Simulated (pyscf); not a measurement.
Single points on ωB97X-D3(BJ)/def2-SVP structures (PySCF, gas phase). Correlated levels are frozen-core, on RHF or UHF. ΔMP2 is the change of the MP2 total energy from the triple- to the quadruple-zeta basis.

### Question
What are the homolytic bond dissociation enthalpies (298 K) of H₃C–CH₂–SH at CCSD(T)/def2-TZVPP + ΔMP2(QZVPP), weakest first?

### Answer
C–S to •H₂C–CH₃ + SH•: 308.0 kJ/mol; C–C to CH₃• + •H₂C–SH: 348.9 kJ/mol; H–S to H₃C–CH₂–S• + H•: 363.1 kJ/mol; C–H to H₃C–CH•–SH + H•: 392.8 kJ/mol; C–H to •H₂C–CH₂–SH + H•: 420.4 kJ/mol. Ring and multiple bonds, and those that leave no two simple radicals, are not listed. •H₂C–SH lies 42.9 kJ/mol over its isomer H₃C–S•, and others may lie lower still (electronic energy, ωB97M-D3(BJ)). •H₂C–CH₂–SH lies 67.4 kJ/mol over its isomer H₃C–CH₂–S•, and others may lie lower still (electronic energy, ωB97M-D3(BJ)). Other isomers of •H₂C–CH₃, H₃C–CH₂–S• were not searched in full and may lie lower. The CCSD(T) − MP2 part came from the unnamed code, without density fitting, on the same reference. Left out: the spin-orbit lowering of SH.
